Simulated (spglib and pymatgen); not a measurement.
Space group P2₁/c (No. 14); a = 9.7530 Å, b = 6.8791 Å, c = 12.7143 Å, α = γ = 90.00°, β = 122.68°

```
atom  site  symmetry       x       y       z
----  ----  --------  ------  ------  ------
P       4e         1  0.0864  0.1216  0.1390
P       4e         1  0.0999  0.0833  0.4122
P       4e         1  0.1374  0.4300  0.1995
P       4e         1  0.2352  0.5702  0.0974
P       4e         1  0.4493  0.0848  0.4130
P       4e         1  0.4600  0.4023  0.1789
P       4e         1  0.7951  0.4504  0.1885
Pb      4e         1  0.3017  0.0185  0.0622
```

### Question
Decompose the zone-centre vibrations into irreducible representations and say which are IR or Raman active.

### Answer
Point group 2/m, 32 atoms in the primitive cell, 96 modes. Γ = 24Ag + 24Bg + 24Au + 24Bu. Acoustic: Au + 2Bu. IR active: 23Au + 22Bu. Raman active: 24Ag + 24Bg. Silent: none. (Labels as in phonopy's character tables, standard setting.)

Coordinates from mp-1201560 of the Materials Project (computed, not measured). By spglib and pymatgen, symprec 0.01 Å.
